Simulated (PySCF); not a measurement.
Gas-phase reaction: 2 GeO2 + 6 OH → Ge2H6 + 5 O2

Energies from PySCF, thermal terms from the rigid-rotor harmonic-oscillator model, ideal gas at 1 bar. † marks an energy on the PBE0/def2-TZVP geometry and frequencies; other levels use their own. CCSD(T) freezes the core. 6-31G* has spherical d functions here. Open shells (unrestricted): OH (multiplicity 2, electronic degeneracy 4), O2 (multiplicity 3); the rest are closed-shell singlets. Spin-orbit splitting is ignored; it lowers the true energy and changes the entropy of OH. B3LYP is the form with VWN-RPA correlation. Ge: all electrons, no relativistic terms. GeO2: computed as isolated molecules; such fragments, hydroxides, amides, oligomers or adducts are transient or little studied in the gas. CCSD(T) isn't extrapolated to the basis-set limit; its ΔH°(298 K) is -87.4 kJ in def2-SVP and 70.4 kJ in def2-TZVPP. The harmonic model lacks anharmonicity and excited electronic states, which grow with temperature; levels with a mode under 35 cm⁻¹ are left out. Internal rotation in Ge2H6 is treated as a harmonic vibration of one conformer, which makes the entropy rough. Warning, large T1 diagnostic: GeO2 (CCSD(T)/def2-SVP†, CCSD(T)/def2-TZVPP†).

ΔH° and ΔS° at 298 K: B3LYP/6-31G* -243 kJ, -272 J/K; B3LYP/def2-TZVP† -31 kJ, -269 J/K; BLYP/def2-TZVP† -45 kJ, -269 J/K; CCSD(T)/def2-SVP† -87 kJ, -269 J/K; CCSD(T)/def2-TZVPP† 70 kJ, -269 J/K.

Task: With the heat capacities included, give log10 K (1 bar) at 500, 600, 800, 1600, 2500 K from B3LYP/6-31G*, B3LYP/def2-TZVP†, BLYP/def2-TZVP†, CCSD(T)/def2-SVP†, CCSD(T)/def2-TZVPP†.

Result: 
| T (K) | B3LYP/6-31G* | B3LYP/def2-TZVP† | BLYP/def2-TZVP† | CCSD(T)/def2-SVP† | CCSD(T)/def2-TZVPP† |
|---|---|---|---|---|---|
| 500 | 11.0 | -11.0 | -9.5 | -5.1 | -21.6 |
| 600 | 6.7 | -11.6 | -10.4 | -6.7 | -20.4 |
| 800 | 1.2 | -12.4 | -11.5 | -8.8 | -19.1 |
| 1600 | -6.7 | -13.5 | -13.0 | -11.6 | -16.8 |
| 2500 | -9.3 | -13.5 | -13.3 | -12.4 | -15.7 |
